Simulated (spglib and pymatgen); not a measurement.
Hf2Al3Au in R-3m

Space group R-3m, hexagonal axes (No. 166); a = 5.294 Å, b = 5.294 Å, c = 12.732 Å, α = 90.00°, β = 90.00°, γ = 120.00°

```json
[
 {"atom": "Hf", "site": "6c", "symmetry": "3m", "x": "0.0000", "y": "0.0000", "z": "0.3768"},
 {"atom": "Al", "site": "9d", "symmetry": ".2/m", "x": "0.5000", "y": "0.5000", "z": "0.5000"},
 {"atom": "Au", "site": "3a", "symmetry": "-3m", "x": "0.0000", "y": "0.0000", "z": "0.0000"}
]
```

The cell is strained by +2 % along [100]; perpendicular directions and fractional coordinates are kept.

Question: Which space group has the crystal after this change?

Answer: Monoclinic, point group 2/m (order 4, from 12), Pearson symbol mS12. Sites in one of the equivalent settings:

Space group C2/m (No. 12); a = 9.0214 Å, b = 5.4001 Å, c = 5.2301 Å, α = 90.00°, β = 124.43°, γ = 90.00°

```tsv
atom	site	symmetry	x	y	z
Hf	4i	m	0.1232	0.5000	0.3768
Al	4e	-1	0.2500	0.2500	0.0000
Al	2c	2/m	0.5000	0.5000	0.5000
Au	2a	2/m	0.0000	0.0000	0.0000
```

Coordinates from mp-1224327 of the Materials Project (computed, not measured). Analysis: spglib and pymatgen, 0.01 Å.
